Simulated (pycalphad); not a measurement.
Computed with pycalphad from the COST 507 light-alloy database (1999), at 1 atm. The data set is of 1999 and partly superseded. Amounts are mole fractions of atoms.

Problem. Give the equilibrium state of Cu-16.15Al (wt.%) at 1150 K.

Solution. 
```
T = 1150.00 K, P = 101325 Pa, N = 1 mol of atoms
G = -75678 J/mol, H = 8313 J/mol, S = 73.04 J/(mol K)  (SER reference)
chemical potentials (J/mol): Cu -67769, Al -93119
phase             fraction      x(Cu)      x(Al)
GAMMA_H             0.9911     0.6877     0.3123
BCC_A2              0.0089     0.7224     0.2776
```

Database names, with the compositions (at.%) that they take in these runs: GAMMA_H: Cu 69 Al 31. BCC_A2 is bcc.
